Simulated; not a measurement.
Breaking a bond: C6H15O4V, SMILES CC[O][V](=[O])([O]CC)[O]CC. The V1–O19 bond (V1 also carries O, O, O; O19 carries C) is stretched with both fragments frozen at the PBE0/def2-SVP optimised geometry.

Computed with unrestricted PBE0/def2-SVP.

Question: Relative to R = 1.75 Å, what are the energies at R = 1.55, 1.80, 1.97, 2.54 Å?

Answer: 0.796 eV at 1.55 Å, 0.038 eV at 1.80 Å, 0.491 eV at 1.97 Å, 2.702 eV at 2.54 Å.

The unrestricted determinant behind UKS-PBE0 is spin-contaminated at 2.54 to 5.03 Å (<S²> up to 1.0, against 0.00 for a pure singlet).
